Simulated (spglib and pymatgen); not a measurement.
The cell below is in an arbitrary setting: basis, origin, orientation and order of atoms are not standard.

```cif
data_H3BrCa2
_chemical_formula_sum 'Br1 Ca2 H3'
_space_group_name_H-M_alt 'P 1'
_space_group_IT_number 1
_cell_length_a 3.90294
_cell_length_b 9.62651
_cell_length_c 3.90294
_cell_angle_alpha 127.456
_cell_angle_beta 60.000
_cell_angle_gamma 90.000
loop_
_space_group_symop_operation_xyz
  'x, y, z'
loop_
_atom_site_label
_atom_site_type_symbol
_atom_site_fract_x
_atom_site_fract_y
_atom_site_fract_z
_atom_site_occupancy
Br1 Br 0.99572 0.59371 0.64370 1
Ca1 Ca 0.34815 0.90795 0.93885 1
Ca2 Ca 0.64330 0.27947 0.34856 1
H1 H 0.49572 0.09371 0.64370 1
H2 H 0.97858 0.94419 0.67800 1
H3 H 0.01287 0.24323 0.60941 1
```

Task: Reduce this cell to its standard setting and name the space group.

Result: Trigonal, point group -3m, Pearson symbol hP6; the primitive cell holds 6 atoms. Sites, in one of the equivalent choices of origin:

Space group P-3m1 (No. 164); a = 3.9029 Å, b = 3.9029 Å, c = 6.8535 Å, α = 90.00°, β = 90.00°, γ = 120.00°

| atom | site | symmetry | x | y | z |
|---|---|---|---|---|---|
| Ca | 2d | 3m. | 0.6667 | 0.3333 | 0.1858 |
| H | 2d | 3m. | 0.3333 | 0.6667 | 0.1495 |
| H | 1a | -3m. | 0.0000 | 0.0000 | 0.0000 |
| Br | 1b | -3m. | 0.0000 | 0.0000 | 0.5000 |

Structure: Materials Project mp-1018656, relaxed with DFT. Worked out with spglib and pymatgen to 0.01 Å.
